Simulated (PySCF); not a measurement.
Computed shifts of a molecule C4H4Cl2, PySCF with B3LYP/pcSseg-1, GIAO, gas phase, atoms alike by connectivity averaged where their shifts nearly agree, in ppm (number of nuclei): ¹³C: 153.1 (2), 127.4 (2). ¹H: 6.47 (2), 5.99 (2). References: ¹³C against TMS (σ = 181.3 ppm); ³⁵Cl against HCl (σ = 933.3 ppm); ¹H against TMS (σ = 31.68 ppm), references at their B3LYP-D3(BJ)/def2-TZVP geometries, non-relativistic (without spin–orbit terms, shifts of atoms bonded to Cl or Br come out too high). Geometry optimised at B3LYP-D3(BJ)/def2-SVP. Other conformers were not sampled.

### Question
Which structure fits?
A) Cl/C=C\C=C/Cl
B) C=C(Cl)/C=C\Cl
C) C=C(Cl)C(=C)Cl
D) ClC=C=CCCl

### Answer
C, C=C(Cl)C(=C)Cl
